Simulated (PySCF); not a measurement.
Gas-phase reaction: PO2 + 3 H → PH3 + 2 O

Computed with PySCF (xtb for GFN2) and rigid-rotor harmonic-oscillator thermochemistry at 1 bar. The comparison is the NASA 1993 polynomial table, which mixes measured and estimated data. After a fit of one offset per element over all species, the range-separated, M06-2X, PBE0/def2-QZVP and CCSD(T)/def2-TZVPP enthalpies, where run, lie to one side of the table for PO2 (+39 kJ/mol): a fault of the table's entry, another state or a shared error of the levels is possible; this was not checked at source. † marks an energy on the PBE0/def2-TZVP geometry and frequencies; other levels use their own. Open shells (unrestricted): PO2 (multiplicity 2), H (multiplicity 2), O (multiplicity 3, electronic degeneracy 9); the rest are closed-shell singlets. GFN2 has no spin-polarisation term. Spin-orbit splitting is ignored; it lowers the true energy and changes the entropy of O. The harmonic model lacks anharmonicity and excited electronic states, which grow with temperature; levels with a mode under 35 cm⁻¹ are left out. The table's entry may be an old estimate for PO2 (not checked at source).

```
level              ΔH°(298 K), kJ  minus table  ΔG°(1200 K), kJ
-----------------  --------------  -----------  ---------------
table                       164.3            -            258.8
GFN2-xTB                    702.2        537.9            798.2
M06-2X/def2-TZVP†           129.3        -35.0            223.3
PBE/def2-SVP                185.1         20.8            280.7
PBE0/def2-TZVP              135.2        -29.1            229.2
LDA/def2-TZVP†              323.9        159.6            417.9
```
